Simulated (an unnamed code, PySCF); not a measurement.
Scan of H2Al, doublet: symmetric bend, bond length relaxed. Scanned: H-Al-H angle. Other coordinates (Al-H bond length) were minimised at B3LYP/def2-TZVP.

Levels: UKS-PBE/cc-pVTZ = unrestricted PBE/cc-pVTZ in the unnamed code; B3LYP = unrestricted B3LYP/cc-pVTZ in PySCF; CCSD(T) on UHF/cc-pVTZ, 5 core orbitals frozen (PySCF).

Energies relative to the lowest point of each profile, in mEh; the last columns give the difference from CCSD(T):

| a / ° | UKS-PBE/cc-pVTZ | B3LYP | CCSD(T) | UKS-PBE/cc-pVTZ − CCSD(T) | B3LYP − CCSD(T) |
|---|---|---|---|---|---|
| 180 | 31.4 | 35.1 | 36.3 | -4.9 | -1.2 |
| 172 | 29.3 | 32.5 | 33.0 | -3.7 | -0.5 |
| 164 | 23.8 | 26.0 | 25.9 | -2.1 | 0.1 |
| 156 | 17.2 | 18.6 | 18.4 | -1.1 | 0.2 |
| 148 | 11.1 | 11.9 | 11.7 | -0.6 | 0.2 |
| 140 | 6.1 | 6.6 | 6.4 | -0.2 | 0.2 |
| 132 | 2.5 | 2.7 | 2.5 | 0.0 | 0.2 |
| 124 | 0.4 | 0.4 | 0.4 | 0.1 | 0.1 |
| 116 | 0.0 | 0.0 | 0.0 | 0.0 | 0.0 |
| 108 | 1.4 | 1.5 | 1.6 | -0.2 | -0.1 |
| 100 | 4.8 | 5.1 | 5.3 | -0.5 | -0.2 |
| 92 | 10.4 | 11.1 | 11.4 | -1.0 | -0.3 |
| 84 | 18.5 | 19.8 | 20.2 | -1.6 | -0.4 |
| 76 | 29.4 | 31.5 | 31.8 | -2.4 | -0.3 |
| 68 | 43.4 | 46.5 | 46.6 | -3.2 | -0.1 |
| 60 | 60.6 | 64.9 | 64.6 | -4.0 | 0.3 |

UKS-PBE/cc-pVTZ is furthest from CCSD(T) at 180 (-4.9 mEh, below); its mean absolute difference over the points is 1.6 mEh.

B3LYP is furthest from CCSD(T) at 180 (-1.2 mEh, below); its mean absolute difference over the points is 0.3 mEh.
